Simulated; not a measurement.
**The stack of 2H-WS2 under Ta2COF MXene, shifted by a third of the diagonal between two gates**

How do the bands of the stack of 2H-WS2 under Ta2COF MXene, shifted by a third of the diagonal follow a displacement field between two gates?

Program: an electronic-structure code. Level of theory: plane-wave DFT, PBE-D3(BJ), built-in PAW, in the first sound run; inputs show where later runs differ. Results are calculated unless marked as measured.

**1. Set-up**

The cell holds 8 atoms: 2 S, 1 W, 1 F, 2 Ta, 1 C and 1 O. Its edges and angles: a = 3.203 Å, b = 3.203 Å, c = 28.993 Å, α = 90.0°, β = 90.0°, γ = 120.0°. Regions: layer 1: 2H-WS2, 3 atoms (2 S and 1 W); layer 2: Ta2COF MXene, 5 atoms (1 F, 2 Ta, 1 C and 1 O). Vacuum lies along c.

**2. Relaxing the slab**

The starting cell is a guess, so the in-plane lattice and the atoms are relaxed first, with the slab cut off from its images along the normal. The program lengthens the vector along the normal by itself, so c and the volume that it reports differ from the typed ones.

input.yaml reads:

```yaml
crystal:
  lattice:
    - [3.20304, 0.0, 0.0]
    - [-1.60152, 2.7739140093, 0.0]
    - [0.0, 0.0, 28.9933330555]
  atoms:
    - { symbol: S, position: [0.3333333333, 0.6666666667, 0.3104161906] }
    - { symbol: W, position: [0.0, 0.0, 0.3703544569] }
    - { symbol: S, position: [0.3333333333, 0.6666666667, 0.4302927231] }
    - { symbol: F, position: [0.6666666667, 0.3333333333, 0.5285911835] }
    - { symbol: Ta, position: [0.0, 0.0, 0.5620454192] }
    - { symbol: C, position: [0.3333333333, 0.6666666667, 0.6059494855] }
    - { symbol: Ta, position: [0.6666666667, 0.3333333333, 0.6498535519] }
    - { symbol: O, position: [0.0, 0.0, 0.6895838094] }
  periodic: [true, true, false]
kpoints:
  mp_grid: { grid: [12, 12, 1] }
hamiltonian:
  xc: pbe
  dispersion: d3bj
scf:
  occupations: { method: fermi_dirac, width: 0.05 }
  convergence: { dr2_threshold: 1.0e-09 }
relax:
  f_tol: 0.004
  max_steps: 90
  cell: {}
output:
  write_potential: true
  write_density: true
  volumetric_format: npy
```

On the command line:

```bash
$ dft run input.yaml --threads 4 --pin off --max-ram 6144MiB --backend cpu --events-out ev --progress --plain --runs-dir out
```

Numbers of over 12 decimals in the logs are rounded to 6 here.

The log of the run:

```text
Warning: crystal.periodic: the lattice vector that does not repeat stood 0.000° off the slab's normal, 28.993 Å along it as the deck builds it. The run solves the slab on a vector along the normal, 45.787 Å long, with every atom where it was (on the deck's vector they left 18.00 Å outside them, and the widest stretch free of ions among them is 2.85 Å). A fractional position that the run reports is one of the run's ce [...]
Warning: relax.cell: scf.convergence.dr2_threshold = 1e-9 eV is looser than the 1.81521133709e-10 eV advised for a relaxation that steers and ends on the stress (1e-10 eV for each atom of the cell: 8, times the square of relax.cell.stress_2d_tol = 0.05 N/m over 21.0 Å (the atoms' height at the walk's start and 5 Å past either face), 2.382e-2 GPa, over a crystal's default 0.05). What an SCF threshold leaves in a stress goes as its square root, and in the free energy as the threshold itself, and one threshold admits the most on a small cell: [figures from the program's tests cut] Set scf.convergence.dr2_threshold to 1.81521133709e-10 eV or tighter. [rest of the remark cut]
crystal.periodic: the lattice vector that does not repeat stood 0.000° off the slab's normal, 28.993 Å along it as the deck builds it. The run solves the slab on a vector along the normal, 45.787 Å long, with every atom where it was (on the deck's vector they left 18.00 Å outside them, and the widest stretch free of ions among them is 2.85 Å). A fractional position that the run reports is one of the run's cell, which [...]
Engine: dft, x86_64-unknown-linux-gnu
Pseudopotentials: kind: paw
Pseudopotential: S, paw, valence charge 6, recommended cutoff 420 eV (normal), S.paw
Pseudopotential: W, paw, valence charge 14, recommended cutoff 420 eV (normal), W.paw
Pseudopotential: F, paw, valence charge 7, recommended cutoff 420 eV (normal), F.paw
Pseudopotential: Ta, paw, valence charge 13, recommended cutoff 420 eV (normal), Ta.paw
Pseudopotential: C, paw, valence charge 4, recommended cutoff 420 eV (normal), C.paw
Pseudopotential: O, paw, valence charge 6, recommended cutoff 420 eV (normal), O.paw
Functional definition: PBE
  parameter kappa = 0.804
  parameter beta = 0.066725
  exchange = pbe_x(kappa = kappa, mu = beta*pi^2/3)
  correlation = pbe_c(beta = beta)
Crystal: 8 atoms, lattice volume = 406.813 Å³
Basis set: ecut = 420 eV, 8073 PW (Γ), exchange–correlation on 48×48×640 points (8 copies of the dense FFT grid, shifted against one another)
Bands: 43, of which v1, the nominal top of the filled ones, is band 35 counted from 1 (34 counted from 0)
Symmetry: 6 space group operations
Space group: P3m1 (ITA 156), of the structure as read, at distance tolerance 7.4e-5 Å
k-points: 19 of 144 (time reversal used)
Non-local potential: S, projectors of the file, l = 0: 2, l = 1: 2, l = 2: 2
Non-local potential: W, projectors of the file, l = 0: 3, l = 1: 2, l = 2: 2, l = 3: 1
Non-local potential: F, projectors of the file, l = 0: 2, l = 1: 2, l = 2: 1
Non-local potential: Ta, projectors of the file, l = 0: 3, l = 1: 2, l = 2: 2, l = 3: 1
Non-local potential: C, projectors of the file, l = 0: 2, l = 1: 2, l = 2: 1
Non-local potential: O, projectors of the file, l = 0: 2, l = 1: 2, l = 2: 1
PAW form: soft (Blöchl's): semilocal exchange-correlation on the pseudo side does not see the compensation charge
PAW one-centre angular grid: S, 110 points (default); XC on 64 Gauss nodes
PAW one-centre angular grid: W, 590 points (default); XC on 64 Gauss nodes
PAW one-centre angular grid: F, 110 points (default); XC on 64 Gauss nodes
PAW one-centre angular grid: Ta, 590 points (default); XC on 64 Gauss nodes
PAW one-centre angular grid: C, 110 points (default); XC on 64 Gauss nodes
PAW one-centre angular grid: O, 110 points (default); XC on 64 Gauss nodes
Initial density: superposition of atomic densities (neutral atoms: chi_scale 0, normalization atom), corrected by the library's trained network
Initial wavefunctions: pseudopotential atomic-orbital guess
Functional: x = pbe(κ = 0.804, μ = 0.219515), c = pbe(β = 0.066725)
SCF iter   1: F=—  HF=-33686.031869 eV  |F-HF|=—  |Δ(HF+E_count)|=         —  Δρ=3.72e-3  dr2=2.85e-1  ethr=1.77e-3  ⟨swp⟩=13.5  Hψ=5760  notcnv=0
preconditioner: auto → LDOS  [metal: Δε(μ)=0.176 eV  Ē_g=8.579 eV  σ=0.050 eV  W_gap=0.49  n_scr=28 (ndim 8)  ℏωp=12.1 eV  f_vac=0.692  D(μ)=2.19/eV (n_scr^D=14)  β→1.0]
SCF iter   2: F=—  HF=-33686.029050 eV  |F-HF|=—  |Δ(HF+E_count)|=   2.82e-3  Δρ=2.29e-3  dr2=4.23e-2  ethr=4.13e-4  ⟨swp⟩=4.3  Hψ=1957  notcnv=0  defer=15
SCF iter   3: F=—  HF=-33686.023376 eV  |F-HF|=—  |Δ(HF+E_count)|=   5.67e-3  Δρ=7.97e-4  dr2=6.17e-3  ethr=6.14e-5  ⟨swp⟩=3.4  Hψ=1949  notcnv=0  defer=15
SCF iter   4: F=—  HF=-33686.022893 eV  |F-HF|=—  |Δ(HF+E_count)|=   4.83e-4  Δρ=2.90e-4  dr2=6.55e-4  ethr=8.94e-6  ⟨swp⟩=2.8  Hψ=1519  notcnv=0  defer=15
SCF iter   5: F=—  HF=-33686.022857 eV  |F-HF|=—  |Δ(HF+E_count)|=   3.58e-5  Δρ=8.73e-5  dr2=4.60e-5  ethr=9.49e-7  ⟨swp⟩=3.5  Hψ=1663  notcnv=0  defer=15
SCF iter   6: F=—  HF=-33686.022932 eV  |F-HF|=—  |Δ(HF+E_count)|=   7.46e-5  Δρ=3.18e-5  dr2=1.11e-5  ethr=6.67e-8  ⟨swp⟩=3.5  Hψ=1802  notcnv=0  defer=15
SCF iter   7: F=—  HF=-33686.022925 eV  |F-HF|=—  |Δ(HF+E_count)|=   6.49e-6  Δρ=1.79e-5  dr2=4.77e-6  ethr=1.61e-8  ⟨swp⟩=2.9  Hψ=1638  notcnv=0  defer=15
SCF iter   8: F=—  HF=-33686.022820 eV  |F-HF|=—  |Δ(HF+E_count)|=   1.05e-4  Δρ=4.50e-6  dr2=2.80e-7  ethr=6.91e-9  ⟨swp⟩=3.2  Hψ=1503  notcnv=0  defer=15
SCF iter   9: F=—  HF=-33686.022820 eV  |F-HF|=—  |Δ(HF+E_count)|=   6.57e-8  Δρ=1.26e-6  dr2=2.02e-8  ethr=4.06e-10  ⟨swp⟩=3.3  Hψ=1703  notcnv=0  defer=15
SCF iter  10: F=—  HF=-33686.022820 eV  |F-HF|=—  |Δ(HF+E_count)|=   2.29e-8  Δρ=3.91e-7  dr2=1.13e-9  ethr=2.93e-11  ⟨swp⟩=3.9  Hψ=1930  notcnv=0  defer=15
SCF iter  11: F=-33686.022820 eV  HF=-33686.022820 eV  |F-HF|=3.49e-10  |Δ(HF+E_count)|=   6.25e-9  Δρ=1.33e-7  dr2=2.63e-10  ethr=1.45e-12  ⟨swp⟩=13.1  Hψ=7171  notcnv=0
SCF 1 converged in 11 iterations: F = -33686.022820 eV  dr2 = 2.63e-10
  greatest PAW one-centre occupation: 1.000 electrons in one spin orbital (limit 2), on the W atom at site 1 (counted from 0), in its partial waves of l = 0
relax step   1: F+E_penalty+E_count = -33686.02282028 eV  Δ(F+E_penalty+E_count) = +0.000e0 eV  max|allowed force component| = 6.715e0 eV/Å  Δτ_max = 0.0000 Å  P = -11.895 N/m  Ω = 406.813 Å³  fix = [c, alpha, beta]  reactions: c +0.000 N/m  (11 SCF iters, accepted)
Crystal: 8 atoms, lattice volume = 399.879 Å³
[...]
relax step   5: F+E_penalty+E_count = -33687.94380640 eV  Δ(F+E_penalty+E_count) = -9.047e-4 eV  max|allowed force component| = 2.118e-2 eV/Å  Δτ_max = 0.0329 Å  P = -0.085 N/m  Ω = 390.393 Å³  energy of the carried Pulay correction = +8.310e-3 eV  fix = [c, alpha, beta]  reactions: c -0.000 N/m  (11 SCF iters, accepted)
[...]
relax step   6: F+E_penalty+E_count = -33687.94404849 eV  Δ(F+E_penalty+E_count) = -2.421e-4 eV  max|allowed force component| = 1.881e-2 eV/Å  Δτ_max = 0.0098 Å  P = +0.027 N/m  Ω = 390.132 Å³  energy of the carried Pulay correction = +8.445e-3 eV  fix = [c, alpha, beta]  reactions: c +0.000 N/m  (11 SCF iters, accepted)
[...]
relax step   7: F+E_penalty+E_count = -33687.94404178 eV  Δ(F+E_penalty+E_count) = +6.717e-6 eV  max|allowed force component| = 1.605e-3 eV/Å  Δτ_max = 0.0009 Å  P = -0.010 N/m  Ω = 390.167 Å³  energy of the carried Pulay correction = +8.426e-3 eV  fix = [c, alpha, beta]  reactions: c -0.000 N/m  (7 SCF iters, accepted)
[...]
relax step   8: F+E_penalty+E_count = -33687.93731206 eV  Δ(F+E_penalty+E_count) = +6.730e-3 eV  max|allowed force component| = 1.789e-3 eV/Å  Δτ_max = 0.0000 Å  P = -0.165 N/m  Ω = 390.167 Å³  fix = [c, alpha, beta]  reactions: c -0.000 N/m  stress off target by 1.65e-1 N/m on what of the cell is left free  SCF on the basis re-selected at this cell (its energy is not comparable with the rows above)  (8 SCF iters)
[...]
relax step   9: F+E_penalty+E_count = -33687.93748468 eV  Δ(F+E_penalty+E_count) = -1.726e-4 eV  max|allowed force component| = 1.690e-3 eV/Å  Δτ_max = 0.0012 Å  P = -0.003 N/m  Ω = 389.904 Å³  energy of the carried Pulay correction = +1.430e-4 eV  fix = [c, alpha, beta]  reactions: c -0.000 N/m  (8 SCF iters, accepted)
iter 1 solved again at ethr=1.44e-7 eV; its pass at ethr=3.10e-3 eV (dr2=9.91e-5 eV) is discarded
SCF iter   1: F=—  HF=-33687.937455 eV  |F-HF|=—  |Δ(HF+E_count)|=         —  Δρ=3.08e-6  dr2=1.07e-8  ethr=1.44e-7  ⟨swp⟩=7.6  Hψ=10564  notcnv=0
eigensolver tolerance schedule: the retry pair's looser diagonalisation over-reported the residual by 9254.16 of it (diagonalisation noise at 0.75 of the residual, at the tolerance the schedule requests for it); recorded, not acted on — ethr = c·dr2/N_el stays at c = 1.0e-1
preconditioner: auto → LDOS  [metal: Δε(μ)=0.055 eV  Ē_g=9.047 eV  σ=0.050 eV  W_gap=0.27  n_scr=28 (ndim 8)  ℏωp=12.3 eV  f_vac=0.697  D(μ)=1.42/eV (n_scr^D=10)  β→1.0]
SCF iter   2: F=—  HF=-33687.937335 eV  |F-HF|=—  |Δ(HF+E_count)|=   1.20e-4  Δρ=2.78e-6  dr2=3.00e-8  ethr=1.55e-11  ⟨swp⟩=7.6  Hψ=4068  notcnv=0
SCF iter   3: F=—  HF=-33687.937335 eV  |F-HF|=—  |Δ(HF+E_count)|=   1.75e-8  Δρ=1.38e-6  dr2=2.29e-8  ethr=1.55e-11  ⟨swp⟩=4.1  Hψ=1680  notcnv=0
SCF iter   4: F=—  HF=-33687.937335 eV  |F-HF|=—  |Δ(HF+E_count)|=   3.17e-9  Δρ=5.11e-7  dr2=1.46e-9  ethr=1.55e-11  ⟨swp⟩=2.9  Hψ=1381  notcnv=0
SCF iter   5: F=—  HF=-33687.937335 eV  |F-HF|=—  |Δ(HF+E_count)|=  5.75e-10  Δρ=4.37e-7  dr2=9.30e-9  ethr=1.45e-12  ⟨swp⟩=21.0  Hψ=8535  notcnv=0  recentre
SCF iter   6: F=-33687.937335 eV  HF=-33687.937335 eV  |F-HF|=2.98e-10  |Δ(HF+E_count)|=   1.11e-9  Δρ=1.33e-7  dr2=1.85e-10  ethr=1.45e-12  ⟨swp⟩=11.5  Hψ=6951  notcnv=0
SCF 10 converged in 6 iterations: F = -33687.937335 eV  dr2 = 1.85e-10
relax step  10: F+E_penalty+E_count = -33687.93733507 eV  Δ(F+E_penalty+E_count) = +1.496e-4 eV  max|allowed force component| = 1.679e-3 eV/Å  Δτ_max = 0.0000 Å  P = -0.005 N/m  Ω = 389.904 Å³  fix = [c, alpha, beta]  reactions: c -0.000 N/m  stress off target by 4.77e-3 N/m on what of the cell is left free  SCF on the basis re-selected at this cell (its energy is not comparable with the rows above)  (6 SCF iters)
basis re-selected at this cell: Δ(F+E_penalty+E_count) = +1.496e-4 eV, ΔP = -0.002 N/m vs the last step (what re-selecting the basis moved, of the pressure what is left beyond the Pulay correction that the steps carried, after the strain that the cell walked since its last selection, with what the two solves' SCF thresholds leave and, on support functions, any second-order correction that the steps lacked; it is no m [...]
WARN: The output density's exchange-correlation potential varies sharply where the density is thin. Do not read a vacuum level from v_tot or v_xc, or from such a field of the output density. On a cell that repeats whose density bears no net charge and no dipole along the vacuum's axis use v_es (v_loc + v_h of the components); under efield.dipole_correction with no amplitude use v_es + v_field, which holds any externa [...]
SCF converged after 6 iterations
Free energy (F): -33687.937335 eV
Harris-Foulkes:  -33687.937335 eV  (|F-HF|=2.98e-10)
Internal energy: -33687.925734 eV  (E = F + TS)
E sigma→0 (E₀):  -33687.931535 eV
Entropy (-TS):   -0.011601 eV (-1.450 meV/atom)
Fermi energy:    -4.969727 eV
--- Per-component energies (eV) ---
  E_band       = -1783.615513
  E_kinetic    = 1873.784524
  E_local      = -373085.922669  (includes V_loc(G=0)·N_el)
  E_nonlocal   = 234.804376
  E_hartree    = 185372.827657
  E_xc         = -1102.936485
  E_vxc        = -1082.047005  (∫ρ·V_xc dr)
  E_paw        = -27014.363800  (= ΣΔE_a)
  E_vpaw       = -469.891212  (= ΣTr[D̂ρ^β])
  E_aug_tail   = 0.004738  (compensation charges beyond the density's cutoff)
  E_ewald      = 180036.227981
  E_disp       = -2.352057  (pairwise vdW)
  E_smearing   = -0.011601  (= −TS)
  E_closure    = -0.000000  (closes the sum)
  Σ components = -33687.937335   (vs F -33687.937335, Δ=0.00e0)
--- Forces (eV/Å), atoms counted from 1 ---
  atom   1  S      0.00000000    -0.00000000    -0.00042945
  atom   2  W      0.00000000     0.00000000     0.00002007
  atom   3  S      0.00000000    -0.00000000     0.00023227
  atom   4  F      0.00000000     0.00000000    -0.00108410
  atom   5  Ta     0.00000000    -0.00000000     0.00168014
  atom   6  C      0.00000000     0.00000000     0.00031308
  atom   7  Ta     0.00000000    -0.00000000    -0.00043982
  atom   8  O      0.00000000    -0.00000000    -0.00028547
  max |Σ_I F_I| component: 6.73e-6 eV/Å
--- 2D stress c σ (N/m, compression-positive) ---
       -0.004770      -0.000000      -0.000000
        0.000000      -0.004770       0.000000
       -0.000000       0.000000      -0.000000
  P = ½ c Tr σ = -0.0048 N/m
--- Band table (eV; the first three rows and the last of 19) ---
  k-point 0: bands = [... 31 lower, -7.8269, -6.5093, -5.8094, -5.8094, -5.0643, -3.3199, -3.3199, -3.2465, ... 4 higher]
  k-point 1: bands = [... 31 lower, -7.6846, -6.5547, -6.0129, -5.6570, -4.9835, -3.5827, -3.4401, -3.3183, ... 4 higher]
  k-point 2: bands = [... 31 lower, -7.7362, -6.7916, -6.4211, -5.2094, -4.9281, -3.9987, -3.5439, -3.4550, ... 4 higher]
  k-point 18: bands = [... 31 lower, -8.8125, -6.3104, -5.2100, -4.8642, -4.2871, -4.0889, -3.0628, -2.7125, ... 4 higher]
  the weakly bound empty levels are not read free of the cell's end (no_gap_told)
--- Relaxed structure (8 steps of the walk, 8 accepted, 2 SCFs on fresh bases) ---
  F+E_penalty+E_count = -33687.93733507 eV   max|allowed force component| = 1.679e-3 eV/Å   (the final SCF, on the basis selected at the relaxed cell)
  cell:  # Å, volume = 389.9044 Å³
    - [3.135770, 0, 0]
    - [-1.567885, 2.715657, 0]
    - [0, 0, 45.786666]
  atoms:
    - { symbol: S, position: [0.333333, 0.666667, 0.200757] }
    - { symbol: W, position: [-4.625929269244564e-17, -1.850371707762447e-17, 0.235368] }
    - { symbol: S, position: [0.333333, 0.666667, 0.269884] }
    - { symbol: F, position: [0.666667, 0.333333, 0.328713] }
    - { symbol: Ta, position: [-4.625929269244564e-17, -1.850371707762447e-17, 0.359922] }
    - { symbol: C, position: [0.333333, 0.666667, 0.384619] }
    - { symbol: Ta, position: [0.666667, 0.333333, 0.411565] }
    - { symbol: O, position: [-4.6259292692445684e-17, -1.850371707762447e-17, 0.435218] }
```

Elapsed: 2.1 min, on 4 threads of AMD EPYC 9R45, shared host; peak memory 1 GiB.

This run has no spin polarisation although its electron count is odd.

The steps of the relaxation:

```
step  energy less that of the first step (eV)  largest force component (eV/Å)  volume (Å³)
   1                                   0.0000                          6.7145       406.81
   2                                  -1.7094                          1.6506       399.88
   3                                  -1.9120                          0.3166       386.84
   4                                  -1.9201                          0.1210       390.76
   5                                  -1.9210                          0.0212       390.39
   6                                  -1.9212                          0.0188       390.13
   7                                  -1.9212                          0.0016       390.17
  8*                                  -1.9145                          0.0018       390.17
   9                                  -1.9147                          0.0017       389.90
 10*                                  -1.9145                          0.0017       389.90
```

Relaxation steps marked * repeat the geometry before them on a plane-wave basis chosen anew for their cell, so energy and pressure can jump there.

Forces are held to the 6 operations that the run works with; a distortion that breaks them can't arise in this run.

| cell as run | before | after | change |
| --- | --- | --- | --- |
| a (Å) | 3.203 | 3.136 | -2.1 % |
| b (Å) | 3.203 | 3.136 | -2.1 % |

The atoms that moved most (Å, along periodic axes as changes of fractional coordinates times the final cell, across vacuum about the mean position):

| atom | dx | dy | dz | length |
| --- | --- | --- | --- | --- |
| F4 | 0.000 | 0.000 | -0.275 | 0.275 |
| S1 | 0.000 | 0.000 | 0.192 | 0.192 |
| Ta5 | 0.000 | 0.000 | 0.184 | 0.184 |
| S3 | 0.000 | 0.000 | -0.119 | 0.119 |
| O8 | 0.000 | 0.000 | -0.066 | 0.066 |
| C6 | 0.000 | 0.000 | 0.042 | 0.042 |
| W2 | 0.000 | 0.000 | 0.039 | 0.039 |

This step gave:

```
energy at zero smearing : -33687.9315 eV
```

The lattice constant a goes from 3.203 to 3.136 Å.

[end of part 1 of 3]

[Logs are printed without paths, hosts, clocks, repeated set-up lines and the standing remarks that a program may print on its own settings, such as how far it seeks lower states.]

[Hosts, paths, dates, database ids (printed as entryN), source tags and the programs' standing remarks are cut or masked in the printed files.]

[Maps of the electrostatic potential energy from the program leave out the sawtooth potential of an applied field or a dipole correction, so their vacuum need not be flat; planar profiles and work functions include it.]
